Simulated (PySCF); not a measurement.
A structure optimised at PBE-D3(BJ)/def2-SVP, used in a PySCF frequency run:

```xyz
8

O      0.1922    -2.0155    -0.5683
Si    -0.5260    -0.6723     0.0790
O     -0.8466    -0.9364     1.6811
O     -1.9411    -0.3651    -0.7226
Br     0.8588     1.0972    -0.1292
H      0.5158    -1.9145    -1.4805
H     -0.0640    -1.0089     2.2549
H     -2.3815     0.4689    -0.4828
```
Charge 0, spin multiplicity 1.

Q: Write its SMILES and formula.

A: O[Si](O)(O)Br, BrH3O3Si

Q: What are its rotational constants (standard atomic weights)?

A: 3.8282, 1.4864, 1.4861 GHz
